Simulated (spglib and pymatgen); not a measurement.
**Y$_{6}$AgTe$_{2}$ in Pnma**

```cif
data_Ag4Te8Y24
_chemical_formula_sum 'Y24 Ag4 Te8'
_space_group_name_H-M_alt 'Pnma'
_space_group_IT_number 62
_space_group_name_Hall '-P 2ac 2n'
_cell_length_a 22.03102
_cell_length_b 4.08706
_cell_length_c 11.62155
_cell_angle_alpha 90.000
_cell_angle_beta 90.000
_cell_angle_gamma 90.000
loop_
_atom_site_label
_atom_site_type_symbol
_atom_site_symmetry_multiplicity
_atom_site_Wyckoff_symbol
_atom_site_fract_x
_atom_site_fract_y
_atom_site_fract_z
_atom_site_occupancy
Y1 Y 4 c 0.10760 0.75000 0.33160 1
Y2 Y 4 c 0.02780 0.25000 0.87780 1
Y3 Y 4 c 0.48480 0.25000 0.11170 1
Y4 Y 4 c 0.15810 0.75000 0.04010 1
Y5 Y 4 c 0.23340 0.25000 0.25540 1
Y6 Y 4 c 0.14710 0.25000 0.57980 1
Ag1 Ag 4 c 0.07560 0.25000 0.14800 1
Te1 Te 4 c 0.23790 0.75000 0.47080 1
Te2 Te 4 c 0.37320 0.25000 0.27980 1
```

Question: What layers does a cut along (010) meet, and what is the surface unit cell?

Answer: Surface mesh 11.622 Å × 22.031 Å, angle 90.0°, area 256.03 Å². The stacking repeats (up to a lateral shift) every 4.087 Å. Layers (atoms within 0.1 Å grouped), per mesh:

| layer | height (Å) | atoms | gap to next (Å) |
|---|---|---|---|
| 1 | 0.00 | Ag2 Te4 Y12 | 2.04 |
| 2 | 2.04 | Ag2 Te4 Y12 | 2.04 |

The structure is the DFT-relaxed one (GGA, GGA+U or r2SCAN) of Materials Project entry mp-642238. (spglib and pymatgen; tolerance 0.01 Å.)
